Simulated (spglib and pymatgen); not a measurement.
Simulated powder pattern, Cu Kα, λ = 1.54184 Å (kinematic, ideal powder, no thermal factors, no anomalous dispersion; the 14 strongest lines at most, above 1 %, up to 2θ = 90°):

| 2θ (°) | I/Imax (%) |
|---|---|
| 19.90 | 55 |
| 30.52 | 60 |
| 31.40 | 100 |
| 32.85 | 21 |
| 34.18 | 56 |
| 40.43 | 30 |
| 41.55 | 32 |
| 43.12 | 39 |
| 43.36 | 83 |
| 47.69 | 42 |
| 49.43 | 55 |
| 49.59 | 21 |
| 77.23 | 21 |
| 80.46 | 27 |

**Question.** Which structure gives this pattern?
A) GaSb, F-43m (No. 216), a = b = c = 6.1372 Å, α = β = γ = 90.00°
B) Sb2Os, Pnnm (No. 58), a = 5.9654 Å, b = 6.7235 Å, c = 3.2431 Å, α = β = γ = 90.00°
C) Ga3Os, P4₂/mnm (No. 136), a = b = 6.4860 Å, c = 6.7948 Å, α = β = γ = 90.00°
D) SiOs, Pm-3m (No. 221), a = b = c = 2.9378 Å, α = β = γ = 90.00°

**Answer.** B, Sb2Os, Pnnm (No. 58), a = 5.9654 Å, b = 6.7235 Å, c = 3.2431 Å, α = β = γ = 90.00°

Other candidates: SiOs, DFT-relaxed, Materials Project mp-10015; Ga3Os, DFT-relaxed, Materials Project mp-570844; GaSb, DFT-relaxed, Materials Project mp-1156.

Structure: Materials Project mp-2695, relaxed with DFT. (spglib and pymatgen; tolerance 0.01 Å.)
